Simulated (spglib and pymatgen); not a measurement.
Space group P6₃mc (No. 186); a = b = 3.954 Å, c = 6.343 Å, α = β = 90.00°, γ = 120.00°

| atom | site | symmetry | x | y | z |
|---|---|---|---|---|---|
| Mn | 2b | 3m. | 0.6667 | 0.3333 | 0.4988 |
| S | 2b | 3m. | 0.6667 | 0.3333 | 0.1262 |

Question: Describe the stacking of atomic layers parallel to (100) and the surface mesh of an ideal cut.

Answer: Surface mesh 3.954 Å × 6.343 Å, angle 90.0°, area 25.08 Å². The stacking repeats (up to a lateral shift) every 3.424 Å. Layers (atoms within 0.1 Å grouped), per mesh:

```json
[
 {"layer": "1", "height (Å)": "0.00", "atoms": "Mn S", "gap to next (Å)": "1.14"},
 {"layer": "2", "height (Å)": "1.14", "atoms": "S Mn", "gap to next (Å)": "2.28"}
]
```

Structure: Materials Project mp-2562, relaxed with DFT. Analysis: spglib and pymatgen, 0.01 Å.
